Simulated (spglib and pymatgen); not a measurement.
Space group P4/m (No. 83); a = b = 7.0276 Å, c = 3.7113 Å, α = β = γ = 90.00°

| atom | site | symmetry | x | y | z |
|---|---|---|---|---|---|
| Hf | 4k | m.. | 0.1691 | 0.3245 | 0.5000 |
| Hf | 1a | 4/m.. | 0.0000 | 0.0000 | 0.0000 |
| Sc | 1c | 4/m.. | 0.5000 | 0.5000 | 0.0000 |
| Si | 4j | m.. | 0.3763 | 0.1239 | 0.0000 |

Task: State what symmetry allows for the dielectric, piezoelectric and elastic tensors.

Result: 
```
Quantity                                                                                         Result
------------------------  -----------------------------------------------------------------------------
Point group                                                                                         4/m
Centre of inversion                                                                                 yes
Chiral (Sohncke) group                                                                               no
Spontaneous polarisation                                                                      forbidden
Dielectric tensor                                                 2 independent; non-zero ε11, ε22, ε33
Piezoelectric tensor                                                                           all zero
Elastic tensor            7 independent; non-zero C11, C12, C13, C16, C22, C23, C26, C33, C44, C55, C66
```

(Cartesian frame: a along x, b in the xy plane; Voigt indices.)

Coordinates from mp-1224366 of the Materials Project (computed, not measured). By spglib and pymatgen, symprec 0.01 Å.
